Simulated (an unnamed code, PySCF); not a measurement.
Bond stretch in Br2, singlet. Each curve is given relative to its own lowest point near equilibrium.

| R / Å | A | B | C | D |
|---|---|---|---|---|
| 1.72 | 168.7 | 155.8 | 162.2 | 151.1 |
| 1.83 | 92.0 | 84.0 | 87.6 | 79.8 |
| 1.93 | 49.0 | 44.0 | 46.0 | 40.6 |
| 2.01 | 27.1 | 23.9 | 25.0 | 21.2 |
| 2.11 | 10.6 | 8.9 | 9.4 | 7.1 |
| 2.21 | 2.5 | 1.8 | 1.9 | 1.0 |
| 2.28 | 0.2 | 0.0 | 0.0 | 0.0 |
| 2.36 | 0.0 | 0.2 | 0.1 | 1.1 |
| 2.40 | 0.6 | 1.0 | 0.9 | 2.3 |
| 2.50 | 3.8 | 4.5 | 4.2 | 6.8 |
| 2.69 | 13.1 | 14.1 | 13.3 | 18.4 |
| 2.88 | 23.8 | 24.7 | 22.9 | 31.1 |
| 3.02 | 30.6 | 31.4 | 29.0 | 40.2 |
| 3.47 | 42.7 | 46.3 | 41.0 | 63.7 |
| 3.80 | 45.4 | 52.6 | 44.3 | 75.3 |
| 4.08 | 46.3 | 55.0 | 45.5 | 82.3 |
| 4.52 | 46.7 | 56.5 | 46.1 | 89.3 |
| 4.97 | 46.9 | 57.0 | 46.2 | 93.5 |
| 5.54 | 47.0 | 57.2 | 46.2 | 96.4 |
| 6.10 | 47.0 | 57.3 | 46.2 | 98.0 |
| 6.80 | 47.0 | 57.3 | 46.2 | 99.1 |
| 7.94 | 47.0 | 57.3 | 46.2 | 100.2 |
| 9.13 | 47.1 | 57.3 | 46.2 | 100.9 |

Energies in kcal/mol.

### Question
Assign the columns to these levels of theory: FIC NEVPT4(SD) on CASSCF(14,8)/cc-pVTZ, cores with 3d frozen (unnamed code); restricted PBE0/cc-pVTZ in the unnamed code; unrestricted B3LYP/6-31G*, spherical d in PySCF; unrestricted PBE/cc-pVTZ in the unnamed code.

### Answer
A is UKS-B3LYP/6-31G*; B is UKS-PBE; C is NEVPT4(SD); D is RKS-PBE0.

The unrestricted determinant behind UKS-PBE, UKS-B3LYP/6-31G* is spin-contaminated at 2.88 to 9.13 Å (<S²> up to 1.0, against 0.00 for a pure singlet). The restricted form behind RKS-PBE0 keeps the bonding electrons paired and can't separate into open-shell fragments. The unrestricted solution behind UKS-B3LYP/6-31G* changes between 3.02 and 3.47 Å, which can leave a kink.
